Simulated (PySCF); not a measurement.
Gas-phase reaction: SnH₃Cl + 4 Cl = SnHCl₃ + 2 HCl

Energies from PySCF, thermal terms from the rigid-rotor harmonic-oscillator model, ideal gas at 1 bar. † marks an energy on the PBE0/def2-TZVP geometry and frequencies. MP2 freezes the core. Open shells (unrestricted): Cl (multiplicity 2); the rest are closed-shell singlets. Spin-orbit splitting is ignored; it lowers the true energy and changes the entropy of Cl. Sn: scalar-relativistic def2 core potential, no spin-orbit coupling. SnH₃Cl, SnHCl₃: computed as isolated molecules; such fragments, hydroxides, amides, oligomers or adducts are transient or little studied in the gas. MP2 isn't extrapolated to the basis-set limit.

HF/def2-TZVP† gives ΔH°(298 K) = -692 kJ.

Q: What do MP2/def2-TZVPP†, MP2/def2-SVP†, LDA/def2-TZVP† give?

A: MP2/def2-TZVPP†: -1029 kJ; MP2/def2-SVP†: -938 kJ; LDA/def2-TZVP†: -1168 kJ. For scale, ΔH°(298 K) is -692 kJ at this level, -1007 kJ at ωB97M-V/def2-TZVP†, and runs from -1168 to -692 kJ over the 18 levels computed.
